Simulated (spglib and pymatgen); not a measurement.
Simulated powder pattern, Fe Kα, λ = 1.93735 Å (kinematic, ideal powder, no thermal factors, no anomalous dispersion; the 14 strongest lines at most, above 1 %, up to 2θ = 90°):

```
2θ (°)  I/Imax (%)
------  ----------
17.35          3.9
24.64           14
30.29          2.9
35.12           20
39.43          5.0
43.37           12
50.52          100
53.82          4.1
56.99          8.7
63.01          8.1
65.91          4.1
74.24           14
76.93          3.1
84.86           16
```

Q: Pick the candidate that matches the pattern.
A. HoGa3Os, Pm-3m (No. 221), a = b = c = 6.3670 Å, α = β = γ = 90.00°
B. GdGa3Os, Pm-3m (No. 221), a = b = c = 6.4209 Å, α = β = γ = 90.00°
C. GdB2Os, Pnma (No. 62), a = 5.9215 Å, b = 5.3381 Å, c = 6.4085 Å, α = β = γ = 90.00°

A: B, GdGa3Os, Pm-3m (No. 221), a = b = c = 6.4209 Å, α = β = γ = 90.00°

Other candidates: GdB2Os, DFT-relaxed, Materials Project mp-1188331; HoGa3Os, DFT-relaxed, Materials Project mp-1212057.

The structure is the DFT-relaxed one (GGA, GGA+U or r2SCAN) of Materials Project entry mp-1212456. (spglib and pymatgen; tolerance 0.01 Å.)
